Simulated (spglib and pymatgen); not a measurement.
**Sr(BiPd)$_{2}$: a form to analyse**

Space group P2₁/m (No. 11); a = 4.9262 Å, b = 4.8169 Å, c = 10.8069 Å, α = γ = 90.00°, β = 91.77°

| atom | site | symmetry | x | y | z |
|---|---|---|---|---|---|
| Sr | 2e | m | 0.7406 | 0.2500 | 0.2372 |
| Bi | 2e | m | 0.2093 | 0.7500 | 0.1200 |
| Bi | 2e | m | 0.2505 | 0.2500 | 0.5033 |
| Pd | 2e | m | 0.2435 | 0.7500 | 0.3709 |
| Pd | 2e | m | 0.3099 | 0.2500 | 0.0005 |

Problem. Which reflections appear in the electron diffraction pattern down [010]?

Solution. one of each Friedel pair, out to 0.50 1/Å (kinematic intensities, thin crystal, no double diffraction; above 0.5 % of the strongest):

```csv
hkl,g (1/Å),d (Å),I (%)
002,0.185,5.401,12
1 0 -1,0.221,4.533,1.2
101,0.226,4.429,2.5
003,0.278,3.601,5.2
102,0.279,3.584,2.3
1 0 -3,0.339,2.950,18
103,0.349,2.865,41
004,0.370,2.700,3.2
200,0.406,2.462,100
2 0 -1,0.414,2.417,3.9
104,0.428,2.338,7.5
2 0 -2,0.441,2.267,1.5
202,0.452,2.215,12
005,0.463,2.160,1.2
2 0 -3,0.485,2.062,5.7
203,0.499,2.004,0.6
```

The structure is the DFT-relaxed one (GGA, GGA+U or r2SCAN) of Materials Project entry mp-567114. By spglib and pymatgen, symprec 0.01 Å.
